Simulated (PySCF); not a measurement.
Gas-phase reaction: 2 AlCl2F + Al2F6 ⇌ 4 AlF2 + 4 Cl

Computed with PySCF (xtb for GFN2) and rigid-rotor harmonic-oscillator thermochemistry at 1 bar. 'Table' is the NASA 1993 thermochemical table (part measured, part estimated). After a fit of one offset per element over all species, the range-separated, M06-2X, PBE0/def2-QZVP and CCSD(T)/def2-TZVPP enthalpies, where run, lie to one side of the table for Al2F6 (+36 kJ/mol), AlF2 (+60 kJ/mol): a fault of the table's entry, another state or a shared error of the levels is possible; this was not checked at source. † marks an energy on the PBE0/def2-TZVP geometry and frequencies; other levels use their own. CCSD(T) freezes the core. 6-31G* has spherical d functions here. Open shells (unrestricted): AlF2 (multiplicity 2), Cl (multiplicity 2); the rest are closed-shell singlets. GFN2 has no spin-polarisation term. Spin-orbit splitting is ignored; it lowers the true energy and changes the entropy of Cl. For this reaction the table lies outside the span of B3LYP, M06-2X, MP2, PBE0, r2SCAN, ωB97M-V, ωB97X-V in their largest bases here; which side is off was not settled. CCSD(T) isn't extrapolated to the basis-set limit. The table's entry may be an old estimate for AlCl2F, Al2F6, AlF2 (not checked at source).

```json
[
 {"level": "table", "ΔH°(298 K), kJ": "1922.2"},
 {"level": "CCSD(T)/def2-SVP†", "ΔH°(298 K), kJ": "2114.5"},
 {"level": "GFN2-xTB", "ΔH°(298 K), kJ": "[?]"},
 {"level": "HF/6-31G*", "ΔH°(298 K), kJ": "1739.8"},
 {"level": "HF/def2-TZVP†", "ΔH°(298 K), kJ": "[?]"},
 {"level": "PBE/def2-SVP", "ΔH°(298 K), kJ": "2154.4"},
 {"level": "PBE/def2-TZVP†", "ΔH°(298 K), kJ": "[?]"},
 {"level": "ωB97X-V/def2-TZVP†", "ΔH°(298 K), kJ": "[?]"}
]
```

Complete the blanks.


- GFN2-xTB, ΔH°(298 K), kJ: 2009.8
- HF/def2-TZVP†, ΔH°(298 K), kJ: 1710.5
- PBE/def2-TZVP†, ΔH°(298 K), kJ: 2063.1
- ωB97X-V/def2-TZVP†, ΔH°(298 K), kJ: 2166.2
